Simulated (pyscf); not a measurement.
9 group-13 steps of one kind (four-centre exchange, closed-shell): barrier in eV, from the separated reactants or the lowest minimum found. PySCF, gas phase, ωB97X-D3(BJ)/def2-SVP geometries. Functionals in def2-TZVP; the last column is ωB97M-D3(BJ)/def2-TZVP. Rows were drawn at random from the steps of this kind and element class whose saddle was verified and whose references are stable.

```
step                                                                     PBE  B3LYP-D3(BJ)  M06-2X  ωB97M-D3(BJ)
----------------------------------------------------------------------  ----  ------------  ------  ------------
H₃C–OH + H₂B–OH -> HO–BH–OH + CH₄                                          …          2.23    2.41          2.31
H₃C–In(CH₃)–CH₃ + H₂ → CH₄ + H₃C–InH–CH₃                                   …          1.41    1.46          1.46
HCl + H₂C=CH–B(Cl)–Cl → Cl–B(Cl)–Cl + H₂C=CH₂                           0.95          1.24    1.19          1.27
HO–B(OH)–SH + H₂O → HO–B(OH)–OH + H₂S                                   0.59          0.76    0.67          0.76
H₃Si–GaH–AsH₂ + H₂ -> H₂Ga–AsH₂ + SiH₄                                  1.01          1.22    1.30          1.24
H₃C–In(CH₃)–Cl + H₂ → CH₄ + H₃C–InH–Cl                                  1.62          1.81    1.81          1.82
H₃Si–GaH–PH₂ + H₂ -> H₂P–GaH₂ + SiH₄                                    1.05          1.27    1.34          1.28
H₃Si–SiH(SiH₃)–GeH₃ + Cl–B(Cl)–Cl -> H₃Si–Si(SiH₃)(Cl)–GeH₃ + Cl–BH–Cl  0.96          0.88    0.83          0.90
H₃C–O–B(O–CH₃)–O–CH₃ + H₂O → H₃C–OH + H₃C–O–B(OH)–O–CH₃                 0.95          1.11    0.97          1.03
```

Some entries are withheld; supply them.


- H₃C–OH + H₂B–OH -> HO–BH–OH + CH₄, PBE: 1.90
- H₃C–In(CH₃)–CH₃ + H₂ → CH₄ + H₃C–InH–CH₃, PBE: 1.23

Differences from the last column (eV): PBE: mean -0.20, median -0.23, mean size 0.22, lower in 8 of 9; B3LYP-D3(BJ): mean -0.02, median -0.02, mean size 0.03, lower in 7 of 9; M06-2X: mean -0.01, median 0.00, mean size 0.06, lower in 5 of 9. PBE is closest for row 8 (0.06 eV apart) and farthest for row 1 (0.41 eV). PBE, r²SCAN and M06-2X carry no added dispersion term. The last column is a level with limits of its own. Each barrier is that of the saddle found. Elements up to Kr have no core potential and no relativistic terms here. Elements past Kr carry the def2 core potentials, without spin-orbit coupling.
